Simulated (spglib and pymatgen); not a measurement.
```cif
data_Cu12La12Sb16
_chemical_formula_sum 'La12 Cu12 Sb16'
_space_group_name_H-M_alt 'I-43d'
_space_group_IT_number 220
_space_group_name_Hall 'I -4bd 2c 3'
_cell_length_a 9.89087
_cell_length_b 9.89087
_cell_length_c 9.89087
_cell_angle_alpha 90.000
_cell_angle_beta 90.000
_cell_angle_gamma 90.000
loop_
_atom_site_label
_atom_site_type_symbol
_atom_site_symmetry_multiplicity
_atom_site_Wyckoff_symbol
_atom_site_fract_x
_atom_site_fract_y
_atom_site_fract_z
_atom_site_occupancy
La1 La 12 b 0.12500 0.50000 0.25000 1
Cu1 Cu 12 a 0.00000 0.25000 0.37500 1
Sb1 Sb 16 c 0.17029 0.17029 0.17029 1
```

Describe the stacking of atomic layers parallel to (110) and the surface mesh of an ideal cut.

Surface mesh 8.566 Å × 8.566 Å, angle 109.5°, area 69.18 Å². The stacking repeats (up to a lateral shift) every 6.994 Å. Layers (atoms within 0.1 Å grouped), per mesh:

| layer | height (Å) | atoms | gap to next (Å) |
|---|---|---|---|
| 1 | 0.00 | Sb2 | 0.87 |
| 2 | 0.87 | Cu La | 0.24 |
| 3 | 1.11 | Sb | 0.63 |
| 4 | 1.75 | Cu La | 0.63 |
| 5 | 2.38 | Sb | 0.24 |
| 6 | 2.62 | Cu La | 0.87 |
| 7 | 3.50 | Sb2 | 0.87 |
| 8 | 4.37 | Cu La | 0.24 |
| 9 | 4.61 | Sb | 0.63 |
| 10 | 5.25 | Cu La | 0.63 |
| 11 | 5.88 | Sb | 0.24 |
| 12 | 6.12 | La Cu | 0.87 |

Structure: Materials Project mp-1105594, relaxed with DFT. (spglib and pymatgen; tolerance 0.01 Å.)
